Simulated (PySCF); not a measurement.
Gas-phase reaction: HBNH + 2 NH ⇌ H₂BNH₂ + 2 N

Energies from PySCF, thermal terms from the rigid-rotor harmonic-oscillator model, ideal gas at 1 bar. † marks an energy on the PBE0/def2-TZVP geometry and frequencies. CCSD(T) freezes the core. Open shells (unrestricted): NH (multiplicity 3), N (multiplicity 4); the rest are closed-shell singlets. B3LYP is the form with VWN-RPA correlation. HBNH, H₂BNH₂: computed as isolated molecules; such fragments, hydroxides, amides, oligomers or adducts are transient or little studied in the gas. CCSD(T) isn't extrapolated to the basis-set limit; its ΔH°(298 K) is 41.6 kJ in def2-SVP and 68.2 kJ in def2-TZVPP. The harmonic model lacks anharmonicity and excited electronic states, which grow with temperature; levels with a mode under 35 cm⁻¹ are left out.

```json
[
 {"level": "B3LYP/def2-TZVP†", "ΔE electronic, kJ": "112", "ΔH°(298 K), kJ": "128", "ΔS°(298 K), J/K": "-37", "ΔG°(1800 K), kJ": "201"},
 {"level": "CCSD(T)/def2-TZVPP†", "ΔE electronic, kJ": "52", "ΔH°(298 K), kJ": "68", "ΔS°(298 K), J/K": "-37", "ΔG°(1800 K), kJ": "141"},
 {"level": "M06-2X/def2-TZVP†", "ΔE electronic, kJ": "75", "ΔH°(298 K), kJ": "91", "ΔS°(298 K), J/K": "-37", "ΔG°(1800 K), kJ": "164"},
 {"level": "PBE0/def2-QZVP†", "ΔE electronic, kJ": "98", "ΔH°(298 K), kJ": "114", "ΔS°(298 K), J/K": "-37", "ΔG°(1800 K), kJ": "186"},
 {"level": "ωB97M-V/def2-TZVP†", "ΔE electronic, kJ": "89", "ΔH°(298 K), kJ": "105", "ΔS°(298 K), J/K": "-37", "ΔG°(1800 K), kJ": "177"}
]
```
ΔH° is lowest at CCSD(T)/def2-TZVPP† and highest at B3LYP/def2-TZVP†. No reference value is set beside these.
